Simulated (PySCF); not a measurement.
Gas-phase reaction: H2S + 6 GeH3 ⇌ GeS + 5 GeH4

Computed with PySCF and rigid-rotor harmonic-oscillator thermochemistry at 1 bar. † marks an energy on the PBE0/def2-TZVP geometry and frequencies. MP2 freezes the core. Open shells (unrestricted): GeH3 (multiplicity 2); the rest are closed-shell singlets. Ge: all electrons, no relativistic terms. GeH3: computed as isolated molecules; such fragments, hydroxides, amides, oligomers or adducts are transient or little studied in the gas. MP2 isn't extrapolated to the basis-set limit.

LDA/def2-TZVP† gives ΔH°(298 K) = -832 kJ.

Task: What do r2SCAN/def2-TZVP†, MP2/def2-TZVPP†, ωB97M-V/def2-TZVP† give?

Result: r2SCAN/def2-TZVP†: -720 kJ; MP2/def2-TZVPP†: -784 kJ; ωB97M-V/def2-TZVP†: -764 kJ. For scale, ΔH°(298 K) is -832 kJ at this level, -764 kJ at ωB97M-V/def2-TZVP†, and runs from -914 to -545 kJ over the 20 levels computed.
